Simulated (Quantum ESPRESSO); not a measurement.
## Variants of one calculation on Ru (P1, 4 atoms in the cell)

```
Ru
1.0
    2.68608     0.00000     0.00000
   -1.34304     2.32621     0.00000
    0.00000     0.00000     8.64248
Ru
4
Direct
  0.99538   0.98804   0.00058
  0.99783   0.99367   0.49609
  0.32849   0.68330   0.25099
  0.67830   0.33499   0.75234
```

Base run A: PBE, SSSP 1.1.2 efficiency (PBE) pseudopotentials in Quantum ESPRESSO 7.5, self-consistent single point.

Its settings: ecutwfc = 60 Ry; occupations = smearing; smearing = cold; degauss = 0.0147 Ry; potentials = {Ru: Ru_ONCV_PBE-1.0.oncvpsp.upf}; K_POINTS = automatic 8 8 2 0 0 0; conv_thr = 1e-09 Ry.

The starting cell was generated: these elements placed on a structure prototype, without a prior relaxation; it need not be a known phase or ordering of this composition. Its atoms were displaced at random from the sites of space group no. 194. Spin polarisation is off. In the base run, with a pressure of about 7 GPa the cell is away from its equilibrium volume at this level. Without a gap this mesh is coarse (it stands for a supercell whose shortest vector is 17 Å).

ΔF is the free energy per atom less that of run A. A dash stands where there is no value to compare (another energy zero or no entropy term, no result, no spin, no clean gap, or a mesh too coarse for one). Absolute energies have different zeros for different potentials, functionals, Hubbard and dispersion terms and are not compared across them.

Run A gave: pressure (GPa) 7.47; largest force (eV/Å) 0.638; k-points 68.

Runs:
- B: ecutrho: default → 720 Ry
- C: degauss: 0.0147 Ry → 0.02205 Ry; K_POINTS: automatic 8 8 2 0 0 0 → automatic 5 5 2 0 0 0
- D: degauss: 0.0147 Ry → 0.011025 Ry
- E: conv_thr: 1e-09 Ry → 0.00073 Ry
- F: K_POINTS: automatic 8 8 2 0 0 0 → automatic 5 5 2 0 0 0
- G: diagonalization: default → paro
- H: mixing_ndim: default → 4
- I: input_dft: default → vdw-df-ob86 [optB86b-vdW]

Task: What does run I change against A?

Result: The pressure goes from 7.47 to 1.78 GPa and the largest force hardly changes (0.638 to 0.631 eV/Å).

```tsv
run	ΔF (meV/atom)	pressure (GPa)	largest force (eV/Å)	k-points
A	0.00	7.47	0.638	68
B	0.00	7.47	0.638	68
C	-48.6	6.22	0.772	26
D	-0.87	7.53	0.637	68
E	0.35	5.90	0.553	68
F	-46.9	6.41	0.748	26
G	0.00	7.47	0.638	68
H	0.00	7.47	0.638	68
I	–	1.78	0.631	68
```
